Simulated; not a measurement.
Output of an unnamed-code run (abridged):

```
WARN dft: RAYON_NUM_THREADS=1 ignored (pool sized by the plan → 1); use --threads N
Pseudopotentials: kind: paw
Pseudopotential: Ga, paw, valence charge 13
Pseudopotential: As, paw, valence charge 15
Crystal: 2 atoms, lattice volume = 45.770 Å³
Basis set: ecut = 420 eV, 893 PW (Γ), exchange–correlation on 54×54×54 points (8 copies of the dense FFT grid, shifted against one another)
Bands: 18, of which v1, the nominal top of the filled ones, is band 14 counted from 1 (13 counted from 0)
Symmetry: 6 space group operations
Space group: R3m (ITA 160), of the structure as read, at distance tolerance 3.6e-5 Å
k-points: 65 of 512 (time reversal used)
PAW frozen core: Ga, regenerated for the run's functional, and the local potential with it
PAW frozen core: As, regenerated for the run's functional, and the local potential with it
Initial density: superposition of atomic densities (chi_scale 0.1, normalization cell, long waves kept (reshape's long-wave potential 0.00 eV rms))
Initial wavefunctions: pseudopotential atomic-orbital guess
Eigensolver: davidson
Functional: x = pbesol(κ = 0.804, μ = 0.12345679012345678), c = pbesol(β = 0.046)
SCF iter   1: F=—  HF=-8556.965262 eV  |F-HF|=—  |Δ(HF+E_count)|=         —  Δρ=4.25e-2  dr2=4.60e-1  ethr=3.10e-3  ⟨swp⟩=6.0  Hψ=5549  notcnv=0
all-band conjugate gradients solve this SCF's bands
preconditioner: auto → none
SCF iter   2: F=—  HF=-8556.872001 eV  |F-HF|=—  |Δ(HF+E_count)|=   9.33e-2  Δρ=1.81e-2  dr2=8.22e-2  ethr=1.64e-3  ⟨swp⟩=2.0  Hψ=1949  notcnv=0
SCF iter   3: F=—  HF=-8556.858906 eV  |F-HF|=—  |Δ(HF+E_count)|=   1.31e-2  Δρ=5.26e-3  dr2=7.73e-3  ethr=2.94e-4  ⟨swp⟩=2.0  Hψ=2019  notcnv=0
SCF iter   4: F=—  HF=-8556.852759 eV  |F-HF|=—  |Δ(HF+E_count)|=   6.15e-3  Δρ=8.79e-4  dr2=1.15e-4  ethr=2.76e-5  ⟨swp⟩=2.4  Hψ=2054  notcnv=0
SCF iter   5: F=—  HF=-8556.852806 eV  |F-HF|=—  |Δ(HF+E_count)|=   4.72e-5  Δρ=1.95e-4  dr2=1.42e-5  ethr=4.12e-7  ⟨swp⟩=2.0  Hψ=2070  notcnv=0
SCF iter   6: F=—  HF=-8556.852801 eV  |F-HF|=—  |Δ(HF+E_count)|=   4.93e-6  Δρ=5.44e-5  dr2=1.07e-6  ethr=5.06e-8  ⟨swp⟩=2.0  Hψ=2080  notcnv=0
SCF iter   7: F=—  HF=-8556.852801 eV  |F-HF|=—  |Δ(HF+E_count)|=   1.48e-7  Δρ=1.07e-5  dr2=2.68e-8  ethr=3.57e-10  ⟨swp⟩=6.0  Hψ=6251  notcnv=0
SCF iter   8: F=-8556.852801 eV  HF=-8556.852801 eV  |F-HF|=2.69e-9  |Δ(HF+E_count)|=   1.68e-8  Δρ=2.56e-6  dr2=1.73e-9  ethr=9.59e-11  ⟨swp⟩=4.2  Hψ=4234  notcnv=0
SCF 1 converged in 8 iterations: F = -8556.852801 eV  dr2 = 1.73e-9
SCF converged after 8 iterations
Free energy (F): -8556.852801 eV
Harris-Foulkes:  -8556.852801 eV  (|F-HF|=2.69e-9)
Internal energy: -8556.852798 eV  (E = F + TS)
E sigma→0 (E₀):  -8556.852799 eV
Entropy (-TS):   -0.000002 eV (-0.001 meV/atom)
Fermi energy:    7.845764 eV
--- Per-component energies (eV) ---
  E_band       = -327.666408
  E_kinetic    = 209.565133
  E_local      = -3679.828212  (includes V_loc(G=0)·N_el)
  E_nonlocal   = -484.140344
  E_hartree    = 2138.297035
  E_xc         = -132.748114
  E_vxc        = -129.703754  (∫ρ·V_xc dr)
  E_paw        = -3923.109136  (= ΣΔE_a)
  E_vpaw       = -520.150378  (= ΣTr[D̂ρ^β])
  E_aug_tail   = -0.000171  (compensation charges beyond the density's cutoff)
  E_ewald      = -2686.718398
  E_core_change = 1.829409  (= ΣΔE_core)
  E_smearing   = -0.000002  (= −TS)
  E_closure    = -0.000000  (closes the sum)
  Σ components = -8556.852801   (vs F -8556.852801, Δ=0.00e0)
--- Forces (eV/Å), atoms counted from 1 ---
  atom   1  Ga    -0.27976882    -0.27976882    -0.27976882
  atom   2  As     0.27976890     0.27976890     0.27976890
  max |Σ_I F_I| component: 8.36e-8 eV/Å
--- Stress (GPa, compression-positive) ---
       -0.617278       0.749373       0.749373
        0.749373      -0.617278       0.749373
        0.749373       0.749373      -0.617278
  P = ⅓ Tr σ = -0.6173 GPa (-6.173 kbar)
  The stress holds the Pulay correction. Without it, at fixed plane waves, as pw.x and ABINIT print it: P = -0.6462 GPa
--- Band table (eV; the first three rows and the last of 65) ---
  k-point 0: bands = ["-27.5458", "-27.5395", "-27.5395", "-27.5305", "-27.5305", "-7.1551", "-7.1423", "-7.1423", "-7.0698", "-7.0698", "-5.0377", "7.4417", "7.7080", "7.7080", "7.9697", "11.2581", "11.2581", "11.4464"]
  k-point 1: bands = ["-27.5457", "-27.5395", "-27.5394", "-27.5305", "-27.5304", "-7.1610", "-7.1458", "-7.1392", "-7.0700", "-7.0699", "-4.8591", "5.6648", "7.2505", "7.4800", "9.0841", "11.5748", "11.6738", "11.8260"]
  k-point 2: bands = ["-27.5455", "-27.5394", "-27.5393", "-27.5305", "-27.5302", "-7.1879", "-7.1397", "-7.1327", "-7.0697", "-7.0692", "-4.3613", "3.5271", "6.8226", "7.0547", "8.9294", "12.0203", "12.3055", "13.4441"]
  k-point 64: bands = ["-27.5457", "-27.5383", "-27.5383", "-27.5307", "-27.5307", "-7.2279", "-7.1217", "-7.1217", "-7.0667", "-7.0667", "-3.2515", "0.8387", "6.5148", "6.5148", "8.6302", "12.2736", "12.2736", "15.2545"]
```

The structure:

```
CELL_PARAMETERS angstrom
      0.00000     2.83913     2.83913
      2.83913     0.00000     2.83913
      2.83913     2.83913     0.00000
ATOMIC_POSITIONS crystal
  Ga 0.00508 0.00508 0.00508
  As 0.25000 0.25000 0.25000
```

Task: Write an input that gives this output.

Result: Other spellings and defaults could give the same log, and not every line can be read from it. The input that was run (DFT, PBEsol, plane waves, PAW files made with PBE):

Input for the unnamed code:
```yaml
# GaAs
crystal:
  lattice:
    - [0.000000, 2.839125, 2.839125]
    - [2.839125, 0.000000, 2.839125]
    - [2.839125, 2.839125, 0.000000]
  atoms:
    - { symbol: Ga, position: [0.005084, 0.005084, 0.005084] }
    - { symbol: As, position: [0.250000, 0.250000, 0.250000] }
basis:
  ecutwfc: 420.0 eV
kpoints:
  mp_grid:
    grid: [8, 8, 8]
hamiltonian:
  xc: pbesol
  pseudopotentials:
    paw: { folder: ./paw }
    kind: paw
scf:
  occupations:
    method: fermi_dirac
    width: 0.02 eV
output:
  forces: true
  eigenvalues: true
  stress: true
```

The starting cell has typed, rounded lattice constants, without a prior relaxation at this level. Its lattice was rescaled by up to half a per cent. One atom was moved a little off its site on purpose. The unnamed code's pressure includes its estimate of the finite-basis (Pulay) stress.

The unnamed code is an electronic-structure program.
